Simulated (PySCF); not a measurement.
Gas-phase reaction: 2 SiH2(NH2)2 + 4 N = 3 N2H2 + 2 HSiNH2

Method: PySCF energies plus ideal-gas RRHO corrections (1 bar). † marks an energy on the PBE0/def2-TZVP geometry and frequencies; other levels use their own. CCSD(T) freezes the core. 6-31G* has spherical d functions here. Open shells (unrestricted): N (multiplicity 4); the rest are closed-shell singlets. No R ln 2 is added for the mirror-image form of SiH2(NH2)2. SiH2(NH2)2, HSiNH2: computed as isolated molecules; such fragments, hydroxides, amides, oligomers or adducts are transient or little studied in the gas. CCSD(T) isn't extrapolated to the basis-set limit; its ΔH°(298 K) is -665.5 kJ in def2-SVP and -675.0 kJ in def2-TZVPP. The harmonic model lacks anharmonicity and excited electronic states, which grow with temperature; levels with a mode under 35 cm⁻¹ are left out. Internal rotation in SiH2(NH2)2, HSiNH2 is treated as a harmonic vibration of one conformer, which makes the entropy rough.

ΔH° and ΔS° at 298 K: BLYP/def2-TZVP† -975 kJ, -48 J/K; CCSD(T)/def2-SVP† -666 kJ, -48 J/K; HF/6-31G* 264 kJ, -44 J/K; HF/def2-TZVP† 256 kJ, -48 J/K; M06-2X/def2-TZVP† -748 kJ, -48 J/K.

With the heat capacities included, give log10 K (1 bar) at 500, 600, 800, 1000, 1200 K from BLYP/def2-TZVP†, CCSD(T)/def2-SVP†, HF/6-31G*, HF/def2-TZVP†, M06-2X/def2-TZVP†.


| T (K) | BLYP/def2-TZVP† | CCSD(T)/def2-SVP† | HF/6-31G* | HF/def2-TZVP† | M06-2X/def2-TZVP† |
|---|---|---|---|---|---|
| 500 | 98.9 | 66.6 | -30.2 | -29.6 | 75.2 |
| 600 | 81.7 | 54.8 | -25.9 | -25.4 | 61.9 |
| 800 | 59.9 | 39.7 | -20.7 | -20.4 | 45.1 |
| 1000 | 46.7 | 30.5 | -17.8 | -17.6 | 34.8 |
| 1200 | 37.8 | 24.3 | -15.9 | -15.8 | 27.9 |
